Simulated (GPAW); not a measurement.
Band structure of CsMg₆B (P1, 8 atoms in the cell).

```
CsMg6B
1.0
    3.48804     0.00000     0.00000
    0.00000     4.74721     7.04311
    0.00000    -4.74721     7.04311
Cs Mg B
1 6 1
Direct
  0.50919   0.83021   0.83697
  0.47386   0.29355   0.82971
  0.49455   0.84935   0.28669
  0.97042   0.25816   0.54696
  0.03225   0.52372   0.25271
  0.00500   0.57599   0.57891
  0.98326   0.17669   0.20742
  0.53146   0.49234   0.46064
```

Method: PBEsol, GPAW PAW datasets PBEsol (made by gpaw-setup) (plane waves; GPAW).

Settings: mode = pw; ecut = 900 eV; xc = PBEsol; kpts = 5 2 2; mesh shift (steps) = 0 0 0; occupations.name = methfessel-paxton; occupations.width = 0.1 eV; occupations.order = 0; nbands = -12; symmetry.symmorphic = false; symmetry.tolerance = 0.0005; maxiter = 150; bandpath_npoints = 40.

The starting cell comes from a database of computed structures (which also holds hypothetical and non-ambient phases and stackings), without a prior relaxation at this level. Its atoms were displaced at random from the sites of space group no. 38.

Levels in eV from the Fermi level, bands 33 to 40:
| point | 33 | 34 | 35 | 36 | 37 | 38 | 39 | 40 |
|---|---|---|---|---|---|---|---|---|
| Γ | -2.02 | -1.48 | -1.15 | 0.23 | 0.66 | 0.80 | 1.40 | 1.96 |
| X | -2.33 | -1.21 | -0.78 | -0.42 | 0.01 | 0.66 | 1.34 | 1.58 |
| S | -2.20 | -1.33 | -1.06 | -0.20 | 0.65 | 0.89 | 0.97 | 1.35 |
| R | -1.62 | -0.84 | -0.76 | -0.57 | 0.41 | 0.48 | 1.17 | 1.51 |
| A | -1.77 | -1.10 | -0.67 | -0.22 | 0.48 | 0.69 | 1.44 | 1.48 |
| Z | -1.27 | -1.22 | -1.09 | -0.51 | -0.01 | 0.20 | 0.90 | 1.38 |
| Y | -1.96 | -1.29 | -0.85 | -0.23 | 0.25 | 0.64 | 0.75 | 1.17 |
| X1 | -2.33 | -1.21 | -0.78 | -0.42 | 0.01 | 0.66 | 1.34 | 1.58 |
| A1 | -1.77 | -1.10 | -0.67 | -0.22 | 0.48 | 0.69 | 1.44 | 1.48 |
| T | -1.71 | -1.38 | -0.78 | -0.03 | 0.69 | 0.86 | 1.02 | 1.45 |

Bands cross the Fermi level along this path, so the cell is metallic at this level.
